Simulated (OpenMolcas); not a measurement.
System: Fe3+ replacing Al in AlN (P63mc; local symmetry 3m; 4 N at a mean 1.97 Å, set by rule; embedded first-shell cluster with model potentials and fitted point charges, unrelaxed, no charge compensation).

Parameters from state-averaged CASSCF(5,5) on the 3d orbitals, ANO-RCC-VDZP, scalar-relativistic DKH2, RICD integrals (OpenMolcas 26.06):

```
Quantity                                                                 Value
-------------------------------------------------  ---------------------------
B (Racah)                                                            1129 cm⁻¹
C (Racah)                                                            4302 cm⁻¹
mean splitting between the two sets of d orbitals                    6200 cm⁻¹
One-electron ligand-field levels                   0, 0, 6130, 6130, 6320 cm⁻¹
```

The parameters are least-squares fits to the active-space integrals of the highest spin's orbitals (rms remainder 767 cm⁻¹), not to the state energies.

Problem. List the lowest spin-free CASSCF states.

Solution. 
```
state   orbital degeneracy  energy (cm⁻¹)
------  ------------------  -------------
⁶A₁                      1            0.0
⁴E(1)                    2          28360
⁴A₂(1)                   1          28690
⁴A₁(1)                   1          30670
⁴E(2)                    2          30740
⁴A₁(2)                   1          32220
```

The minimal active space holds the metal's open shell only. The geometry is a model, so the numbers describe that model and not a measured compound. The host is partly covalent, so formal ionic charges are a crude embedding. CASSCF on this space leaves out dynamic correlation.
